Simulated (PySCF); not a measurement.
Gas-phase reaction: Al + 3 H + 3 O ⇌ Al(OH)3

Computed with PySCF and rigid-rotor harmonic-oscillator thermochemistry at 1 bar. † marks an energy on the PBE0/def2-TZVP geometry and frequencies. MP2 freezes the core. Open shells (unrestricted): Al (multiplicity 2, electronic degeneracy 6), H (multiplicity 2), O (multiplicity 3, electronic degeneracy 9); the rest are closed-shell singlets. Spin-orbit splitting is ignored; it lowers the true energy and changes the entropy of Al, O. B3LYP is the form with VWN-RPA correlation. Al(OH)3: computed as isolated molecules; such fragments, hydroxides, amides, oligomers or adducts are transient or little studied in the gas. MP2 isn't extrapolated to the basis-set limit; its ΔH°(298 K) is -2573.0 kJ in def2-SVP and -2742.0 kJ in def2-TZVPP. The harmonic model lacks anharmonicity and excited electronic states, which grow with temperature; levels with a mode under 35 cm⁻¹ are left out.

ΔH° and ΔS° at 298 K: B3LYP/def2-TZVP† -2646 kJ, -690 J/K; MP2/def2-SVP† -2573 kJ, -690 J/K; PBE/def2-TZVP† -2704 kJ, -690 J/K.

**Question.** With the heat capacities included, give log10 K (1 bar) at 600, 800, 1000, 1400, 1800 K from B3LYP/def2-TZVP†, MP2/def2-SVP†, PBE/def2-TZVP†.

**Answer.** 
| T (K) | B3LYP/def2-TZVP† | MP2/def2-SVP† | PBE/def2-TZVP† |
|---|---|---|---|
| 600 | 193.9 | 187.5 | 199.0 |
| 800 | 136.0 | 131.3 | 139.8 |
| 1000 | 101.2 | 97.4 | 104.3 |
| 1400 | 61.4 | 58.7 | 63.6 |
| 1800 | 39.3 | 37.2 | 41.0 |
